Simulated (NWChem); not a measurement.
System: C$_{3}$H$_{3}$NOSi; SMILES N#CC1=CO[SiH2]1

NWChem input:

```
start job
memory heap 200 mb stack 900 mb global 1100 mb
geometry units angstroms noautosym nocenter noautoz
  N      0.140759    -3.010432     0.000000
  C      0.011298    -1.855303     0.000000
  C     -0.104677    -0.455262     0.000000
  C     -1.202800     0.353361     0.000000
  O     -0.844373     1.655202     0.000000
  Si     0.834038     1.144996     0.000000
  H     -2.273744     0.115383     0.000000
  H      1.538898     1.583079    -1.230312
  H      1.538898     1.583079     1.230312
end
basis spherical
  * library pcsseg-1
end
dft
  xc bhlyp
  iterations 150
end
property
  shielding 8 1 2 3 4 5 6 7 8
  efieldgrad
end
task dft property
```

Structure relaxed at the PBE0/def2-SVP level.

GIAO values for the isolated, static molecule; σ is the absolute isotropic shielding, δ = σ(reference) − σ with the isolated reference molecule computed at the same levels (13C: tetramethylsilane, 1H: tetramethylsilane, 15N: ammonia, 17O: water, 29Si: tetramethylsilane).

Atoms are numbered as in the input.

Problem. Predict the main results of this run. (BHandHLYP/pcSseg-1, GIAO.) Quantities: δ N1 (ppm); δ C2 (ppm); δ C3 (ppm); δ C4 (ppm); δ O5 (ppm); δ Si6 (ppm); δ H8 (ppm).

Solution. The δ N1 (ppm) is 330.8, the δ C2 (ppm) is 116.0 and the δ C3 (ppm) is 88.6. The δ C4 (ppm) is 192.1 and the δ O5 (ppm) is 147.8. The δ Si6 (ppm) is 16.8 and the δ H8 (ppm) is 5.51.
